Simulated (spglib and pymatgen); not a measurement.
Simulated powder pattern, Cu Kα1, λ = 1.54056 Å (kinematic, ideal powder, no thermal factors, no anomalous dispersion; the 14 strongest lines at most, above 1 %, up to 2θ = 90°):

```tsv
2θ (°)	I/Imax (%)
17.08	17
33.31	100
33.53	45
33.58	27
34.02	53
45.21	59
45.34	16
45.56	43
46.03	26
50.20	39
51.03	72
61.41	19
62.04	18
70.46	14
```

Question: Pick the candidate that matches the pattern.
(A) YCoNi, Imma (No. 74), a = 5.0284 Å, b = 5.0583 Å, c = 7.1877 Å, α = β = γ = 90.00°
(B) CoSeS, P2₁3 (No. 198), a = b = c = 5.6682 Å, α = β = γ = 90.00°
(C) CoSbSe, P2/m (No. 10), a = 5.2652 Å, b = 3.5759 Å, c = 6.0744 Å, α = γ = 90.00°, β = 95.12°
(D) Co(NiSe2)2, Cm (No. 8), a = 11.9908 Å, b = 3.6315 Å, c = 6.1647 Å, α = γ = 90.00°, β = 120.10°

Answer: D, Co(NiSe2)2, Cm (No. 8), a = 11.9908 Å, b = 3.6315 Å, c = 6.1647 Å, α = γ = 90.00°, β = 120.10°

Other candidates: CoSbSe, DFT-relaxed, Materials Project mp-1226035; CoSeS, DFT-relaxed, Materials Project mp-1226030; YCoNi, DFT-relaxed, Materials Project mp-1215957.

Coordinates from mp-1226512 of the Materials Project (computed, not measured). By spglib and pymatgen, symprec 0.01 Å.
